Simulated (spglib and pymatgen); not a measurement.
## NdSiPt in I4₁md

Space group I4₁md (No. 109); a = 4.2120 Å, b = 4.2120 Å, c = 14.4323 Å, α = 90.00°, β = 90.00°, γ = 90.00°

| atom | site | symmetry | x | y | z |
|---|---|---|---|---|---|
| Nd | 4a | 2mm. | 0.0000 | 0.0000 | 0.2489 |
| Si | 4a | 2mm. | 0.0000 | 0.0000 | 0.6685 |
| Pt | 4a | 2mm. | 0.0000 | 0.0000 | 0.8366 |

**Question.** What layers does a cut along (101) meet, and what is the surface unit cell?

**Answer.** Surface mesh 4.212 Å × 7.807 Å, angle 105.7°, area 31.66 Å². The stacking repeats (up to a lateral shift) every 4.043 Å. Layers (atoms within 0.1 Å grouped), per mesh:

```tsv
layer	height (Å)	atoms	gap to next (Å)
1	0.00	Nd	0.69
2	0.69	Si	0.68
3	1.37	Pt	0.33
4	1.70	Si	0.68
5	2.38	Pt	0.66
6	3.03	Nd	1.01
```

The structure is the DFT-relaxed one (GGA, GGA+U or r2SCAN) of Materials Project entry mp-1077762. Analysis: spglib and pymatgen, 0.01 Å.
